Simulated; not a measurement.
**MnSi structure problem**

Space group P6₃/mmc (No. 194); a = 2.7506 Å, b = 2.7506 Å, c = 7.0771 Å, α = 90.00°, β = 90.00°, γ = 120.00°

| atom | site | symmetry | x | y | z |
|---|---|---|---|---|---|
| Mn | 2a | -3m. | 0.0000 | 0.0000 | 0.0000 |
| Si | 2c | -6m2 | 0.3333 | 0.6667 | 0.2500 |

Question: Which lines does a powder of this crystal give with Cu Kα radiation (λ = 1.54184 Å)?

Answer: Simulated powder pattern, Cu Kα, λ = 1.54184 Å (kinematic, ideal powder, no thermal factors, no anomalous dispersion; the 30 strongest lines at most, above 1 %, up to 2θ = 90°):

| 2θ (°) | d (Å) | I/Imax (%) | hkl |
|---|---|---|---|
| 25.17 | 3.539 | 13 | (0002) |
| 37.77 | 2.382 | 32 | (1 0 -1 0) |
| 39.93 | 2.258 | 19 | (1 0 -1 1) |
| 45.93 | 1.976 | 100 | (1 0 -1 2) |
| 51.66 | 1.769 | 17 | (0004) |
| 54.77 | 1.676 | 7.3 | (1 0 -1 3) |
| 65.74 | 1.420 | 10 | (1 0 -1 4) |
| 68.19 | 1.375 | 20 | (1 1 -2 0) |
| 73.94 | 1.282 | 2.7 | (1 1 -2 2) |
| 78.63 | 1.217 | 2.5 | (1 0 -1 5) |
| 80.67 | 1.191 | 2.6 | (2 0 -2 0) |
| 82.05 | 1.175 | 2.3 | (2 0 -2 1) |
| 86.15 | 1.129 | 14 | (2 0 -2 2) |

The structure was relaxed: PBE, magnetic, in a state not proven the lowest, no dispersion term. The cell is a decorated prototype, which may or may not be a known phase. Worked out with spglib and pymatgen to 0.01 Å.
